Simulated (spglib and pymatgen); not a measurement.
Film: Eu4Bi3, I-43d (No. 220), a = b = c = 9.9184 Å, α = β = γ = 90.00°.

Substrate: Pt, Fm-3m (No. 225), a = b = c = 3.9432 Å, α = β = γ = 90.00°; face (110).

Q: Find a small coincidence cell for low-index faces of Eu4Bi3 on Pt (110), and its misfit.

A: One answer among several that fit: lattice matching after Zur and McGill, cells up to 250 Å², about 3 % in length and 1 % in angle, strain as put on the film; geometry alone, chemistry at the interface ignored.

```json
[
 {"film face": "(001)", "film meshes": "none", "substrate meshes": "–", "area (Å²)": "–", "side 1 (Å)": "–", "side 2 (Å)": "–", "angle (°)": "–", "strain 1 (%)": "–", "strain 2 (%)": "–"},
 {"film face": "(110)", "film meshes": "1", "substrate meshes": "6", "area (Å²)": "66.0", "side 1 (Å)": "8.36", "side 2 (Å)": "8.36", "angle (°)": "70.5", "strain 1 (%)": "-2.6", "strain 2 (%)": "-2.6"},
 {"film face": "(111)", "film meshes": "none", "substrate meshes": "–", "area (Å²)": "–", "side 1 (Å)": "–", "side 2 (Å)": "–", "angle (°)": "–", "strain 1 (%)": "–", "strain 2 (%)": "–"},
 {"film face": "(211)", "film meshes": "2", "substrate meshes": "21", "area (Å²)": "230.9", "side 1 (Å)": "8.36", "side 2 (Å)": "27.60", "angle (°)": "90.0", "strain 1 (%)": "-2.6", "strain 2 (%)": "-1.6"}
]
```

Pt: The structure is the DFT-relaxed one (GGA, GGA+U or r2SCAN) of Materials Project entry mp-126.

Structure: Materials Project mp-1104641, relaxed with DFT. By spglib and pymatgen, symprec 0.01 Å.
